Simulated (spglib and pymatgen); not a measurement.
# Li₂ZnCl₄ structure problem

The cell below is in an arbitrary setting: basis, origin, orientation and order of atoms are not standard.

```
Li2ZnCl4
1.0
    5.14246     0.00000     5.14246
   10.28492     5.14246     5.14246
    5.14246    10.28492     5.14246
Cl Li Zn
8 4 2
Direct
  0.80190   0.49763   0.68515
  0.29534   0.49763   0.69171
  0.32158   0.98451   0.69171
  0.31502   0.98451   0.19827
  0.82814   0.47139   0.19827
  0.80190   0.98451   0.19827
  0.80846   0.98451   0.69171
  0.32158   0.47139   0.20483
  0.06174   0.48451   0.94499
  0.56174   0.98451   0.44499
  0.06174   0.98451   0.44499
  0.06174   0.48451   0.44499
  0.18674   0.98451   0.06999
  0.93674   0.98451   0.81999
```

Q: What is the symmetry of this crystal? Give space group, standard cell and sites.

A: Cubic, point group m-3m, Pearson symbol cF56, spinel structure; the primitive cell holds 14 atoms. Sites, in one of the equivalent choices of origin:

Space group Fd-3m, origin choice 1 (No. 227); a = b = c = 10.2849 Å, α = β = γ = 90.00°

| atom | site | symmetry | x | y | z |
|---|---|---|---|---|---|
| Li | 16c | .-3m | 0.1250 | 0.1250 | 0.1250 |
| Zn | 8b | -43m | 0.5000 | 0.5000 | 0.5000 |
| Cl | 32e | .3m | 0.3717 | 0.3717 | 0.3717 |

The structure is the DFT-relaxed one (GGA, GGA+U or r2SCAN) of Materials Project entry mp-22961. Analysis: spglib and pymatgen, 0.01 Å.
